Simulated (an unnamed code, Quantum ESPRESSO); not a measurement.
# Na₃BrO (P1, 5 atoms in the cell) computed with different codes at matched settings

Self-consistent single point.

```
Na3BrO
1.0
    4.53313     0.00000     0.00000
    0.00000     4.53313     0.00000
    0.00000     0.00000     4.53313
Na Br O
3 1 1
Cartesian
 -0.04174   2.31661   2.21733
  2.27244   0.01975   2.24403
  2.36495   2.24025  -0.08099
 -0.07705  -0.05380  -0.00229
  2.28108   2.27688   2.42162
```

Shared settings, as the unnamed code writes them: kpoints.mp_grid.grid = 5 5 5; scf.occupations.method = fermi_dirac; scf.occupations.width = 0.05 eV. Potentials and cutoffs stand in the table.

```
code                                                             model  pressure (GPa)  largest force (eV/Å)  gap on the mesh (eV)  cutoff
----------------  ----------------------------------------------------  --------------  --------------------  --------------------  ------
Quantum ESPRESSO  PBEsol, GBRV 1.5 ultrasoft (PBESOL) pseudopotentials            1.48                 1.589                 1.917   40 Ry
unnamed                                PBEsol, PAW files made with PBE            1.05                 1.522                 1.918  420 eV
```

Size of the force on each atom (eV/Å): Sizes of forces hide their directions.

```
code                Na1    Na2    Na3    Br4     O5
----------------  -----  -----  -----  -----  -----
Quantum ESPRESSO  0.398  0.115  1.353  0.184  1.589
unnamed           0.385  0.115  1.277  0.181  1.522
```

Gaps are read on the mesh.

The spread over the programs that give each value: pressure within 0.43 GPa; largest force within 0.067 eV/Å; gap on the mesh within 0.001 eV.

The unnamed code's pressure is given at a fixed set of plane waves, as the other plane-wave codes print theirs; with its correction for the finite basis it is 1.14 GPa.

On the base mesh (4 4 4) the same programs gave: the unnamed code pressure 1.05 GPa, gap on the mesh 1.917 eV; Quantum ESPRESSO pressure 1.48 GPa, gap on the mesh 1.917 eV.

The starting cell comes from a database of computed structures (which also holds hypothetical and non-ambient phases and stackings), without a prior relaxation at this level. Its atoms were displaced at random from the sites of space group no. 221.

Keys are those of the unnamed code.
